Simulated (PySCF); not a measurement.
Gas-phase reaction: 2 GeCl3 ⇌ 2 GeCl2 + Cl2

Computed with PySCF and rigid-rotor harmonic-oscillator thermochemistry at 1 bar. † marks an energy on the PBE0/def2-TZVP geometry and frequencies; other levels use their own. MP2 freezes the core. 6-31G* has spherical d functions here. Open shells (unrestricted): GeCl3 (multiplicity 2); the rest are closed-shell singlets. B3LYP is the form with VWN-RPA correlation. Ge: all electrons, no relativistic terms. GeCl3: computed as isolated molecules; such fragments, hydroxides, amides, oligomers or adducts are transient or little studied in the gas. MP2 isn't extrapolated to the basis-set limit.

| level | ΔH°(298 K), kJ |
|---|---|
| B3LYP/6-31G* | 141 |
| HF/6-31G* | [?] |
| MP2/def2-SVP† | [?] |
| PBE/def2-TZVP† | 147 |
| PBE0/def2-QZVP† | [?] |
| PBE0/def2-TZVP | 177 |

Some entries are withheld; supply them.


- HF/6-31G*, ΔH°(298 K), kJ: 232
- MP2/def2-SVP†, ΔH°(298 K), kJ: 227
- PBE0/def2-QZVP†, ΔH°(298 K), kJ: 172
